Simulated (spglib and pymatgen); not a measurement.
Space group I4/mmm (No. 139); a = 3.2632 Å, b = 3.2632 Å, c = 7.2511 Å, α = 90.00°, β = 90.00°, γ = 90.00°

| atom | site | symmetry | x | y | z |
|---|---|---|---|---|---|
| Be | 4d | -4m2 | 0.0000 | 0.5000 | 0.2500 |
| Be | 2b | 4/mmm | 0.0000 | 0.0000 | 0.5000 |
| Ir | 2a | 4/mmm | 0.0000 | 0.0000 | 0.0000 |

Task: Which lines does a powder of this crystal give with Fe Kα radiation (λ = 1.93735 Å)?

Result: Simulated powder pattern, Fe Kα, λ = 1.93735 Å (kinematic, ideal powder, no thermal factors, no anomalous dispersion; the 30 strongest lines at most, above 1 %, up to 2θ = 90°):

```csv
2θ (°),I/Imax (%),hkl
30.99,42,(002)
37.99,100,(101)
49.64,25,(110)
59.68,37,(112)
59.83,29,(103)
64.60,7.4,(004)
72.84,11,(200)
81.24,13,(202)
85.23,24,(211)
85.62,12,(114)
```

The structure is the DFT-relaxed one (GGA, GGA+U or r2SCAN) of Materials Project entry mp-862714. Analysis: spglib and pymatgen, 0.01 Å.
